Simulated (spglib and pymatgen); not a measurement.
Space group C2/m (No. 12); a = 10.0526 Å, b = 3.6433 Å, c = 7.1380 Å, α = γ = 90.00°, β = 104.05°

```tsv
atom	site	symmetry	x	y	z
Ca	2a	2/m	0.0000	0.0000	0.0000
V	4i	m	0.2327	0.0000	0.6695
O	4i	m	0.2498	0.0000	0.3978
O	4i	m	0.1433	0.5000	0.1231
O	4i	m	0.0832	0.0000	0.7230
```

Problem. Treat the ions as point charges Ca +2, V +5, O -2: what are the Madelung potentials and the lattice sum per formula unit?

Solution. Ewald energy -451.63 eV per CaV2O6 (-43576 kJ/mol). Potentials: Ca (2a) -25.64 V, V (4i) -51.57 V, O (4i at 0.250, 0.000, 0.398) 34.64 V, O (4i at 0.143, 0.500, 0.123) 24.26 V, O (4i at 0.083, 0.000, 0.723) 25.17 V (zero of potential: the cell average). This is the point-charge term alone, without repulsion, polarisation or covalency.

The structure is the DFT-relaxed one (GGA, GGA+U or r2SCAN) of Materials Project entry mp-27624. Worked out with spglib and pymatgen to 0.01 Å.
